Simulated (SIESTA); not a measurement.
SIESTA 5.4.2, DFT, PBE, numerical atomic orbitals DZP, PseudoDojo PBE standard norm-conserving (rewritten from UPF to PSML): Ba2Cd(BO3)2, long cell, atoms displaced (from the phase in space group 12, mp-1102943) (B4O12Cd2Ba4), 22 atoms. Basis and mesh were picked for this test and aren't claimed converged.

```json
{
 "cell": "5.60, 5.60, 13.53 Å; 114.2, 114.2, 57.7°",
 "distance_to_the_nearest_atom": "1.33 to 2.78 Å",
 "task": "md",
 "k mesh": "4×4×2",
 "PAO.BasisSize": "DZP",
 "PAO.EnergyShift": "0.01 Ry",
 "MeshCutoff": "300 Ry",
 "ElectronicTemperature": "300 K",
 "MaxSCFIterations": "200",
 "SCF.Mixer.Method": "Pulay",
 "SCF.Mixer.History": "6",
 "SCF.DM.Tolerance": "0.0001",
 "Diag.ParallelOverK": "true",
 "MD.TypeOfRun": "Verlet",
 "MD.InitialTimeStep": "1",
 "MD.FinalTimeStep": "6",
 "MD.LengthTimeStep": "1 fs",
 "MD.InitialTemperature": "0 K",
 "SolutionMethod": "diagon (default)",
 "Diag.Algorithm": "Divide-and-Conquer (default)",
 "SCF.Mix": "Hamiltonian (default)",
 "SCF.H.Tolerance": "0.001 eV (default)",
 "SCF.Mixer.Variant": "stable (default)",
 "k-points": "23",
 "basis_orbitals": "282",
 "electrons": "164",
 "real_space_mesh": "48×48×128"
}
```

One run each.

All on 2 ranks. Base settings, kept where nothing else is said: SCF.Mixer.Weight = 0.25, DM.History.Depth = 1 (default), DM.AllowReuse = true (default). The settings tried:
- DM.History.Depth = 3
- DM.History.Depth = 2
- DM.AllowReuse = false
- DM.History.Depth = 0
- SCF.Mixer.Weight = 0.4
- the base settings
- DM.History.Depth = 4

Q: Name the extremes by SCF iterations (all steps, the first included): fewest, most, and any that don't converge.

A: Fewest SCF iterations (all steps, the first included): DM.History.Depth = 2 (31); DM.History.Depth = 3 (31); DM.History.Depth = 4 (31). Most among those that reach the base run's result: DM.AllowReuse = false (66). All converged.

| setting | SCF iterations (all steps, the first included) | end |
|---|---|---|
| DM.History.Depth = 2 | 31 | converged |
| DM.History.Depth = 3 | 31 | converged |
| DM.History.Depth = 4 | 31 | converged |
| SCF.Mixer.Weight = 0.4 | 40 | converged |
| the base settings | 42 | converged |
| DM.History.Depth = 0 | 42 | converged |
| DM.AllowReuse = false | 66 | converged |
